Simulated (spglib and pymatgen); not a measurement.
LiSmSn structure problem

The cell below is in an arbitrary setting: basis, origin, orientation and order of atoms are not standard.

```yaml
crystal:
  lattice:
    - [-4.16004, 3.37666, -7.75503]
    - [-3.74693, 1.70296, 8.47990]
    - [7.87610, 4.64611, -7.93043]
  atoms:
    - { symbol: Li, position: [0.08411, 0.74194, 0.87450] }
    - { symbol: Li, position: [0.91728, 0.90828, 0.37450] }
    - { symbol: Li, position: [0.58460, 0.74194, 0.87450] }
    - { symbol: Li, position: [0.08411, 0.24145, 0.87450] }
    - { symbol: Li, position: [0.58427, 0.36213, 0.99485] }
    - { symbol: Li, position: [0.91760, 0.52879, 0.49485] }
    - { symbol: Li, position: [0.41777, 0.40877, 0.37450] }
    - { symbol: Li, position: [0.41777, 0.90828, 0.37450] }
    - { symbol: Sm, position: [0.73920, 0.88294, 0.67060] }
    - { symbol: Sm, position: [0.73920, 0.34774, 0.67060] }
    - { symbol: Sm, position: [0.25094, 0.36670, 0.66609] }
    - { symbol: Sm, position: [0.25094, 0.86670, 0.16609] }
    - { symbol: Sm, position: [0.76267, 0.89468, 0.17060] }
    - { symbol: Sm, position: [0.76267, 0.35947, 0.17060] }
    - { symbol: Sm, position: [0.22747, 0.35947, 0.17060] }
    - { symbol: Sm, position: [0.27441, 0.88294, 0.67060] }
    - { symbol: Sn, position: [0.41767, 0.96984, 0.93577] }
    - { symbol: Sn, position: [0.08421, 0.80292, 0.43577] }
    - { symbol: Sn, position: [0.58440, 0.30311, 0.43577] }
    - { symbol: Sn, position: [0.91760, 0.93581, 0.90187] }
    - { symbol: Sn, position: [0.08421, 0.30311, 0.43577] }
    - { symbol: Sn, position: [0.41767, 0.46965, 0.93577] }
    - { symbol: Sn, position: [0.91748, 0.46965, 0.93577] }
    - { symbol: Sn, position: [0.58427, 0.76915, 0.40187] }
```

What is the symmetry of this crystal? Give space group, standard cell and sites.

Hexagonal, point group 6mm, Pearson symbol hP24; the primitive cell holds 24 atoms. Sites, in one of the equivalent choices of origin:

Space group P6₃mc (No. 186); a = 9.426 Å, b = 9.426 Å, c = 7.594 Å, α = 90.00°, β = 90.00°, γ = 120.00°

| atom | site | symmetry | x | y | z |
|---|---|---|---|---|---|
| Li | 6c | .m. | 0.1668 | 0.3337 | 0.2098 |
| Li | 2b | 3m. | 0.6667 | 0.3333 | 0.3301 |
| Sm | 6c | .m. | 0.5117 | 0.0235 | 0.0059 |
| Sm | 2a | 3m. | 0.0000 | 0.0000 | 0.0014 |
| Sn | 6c | .m. | 0.3335 | 0.1667 | 0.2711 |
| Sn | 2b | 3m. | 0.3333 | 0.6667 | 0.2372 |

Coordinates from mp-1190768 of the Materials Project (computed, not measured). (spglib and pymatgen; tolerance 0.01 Å.)
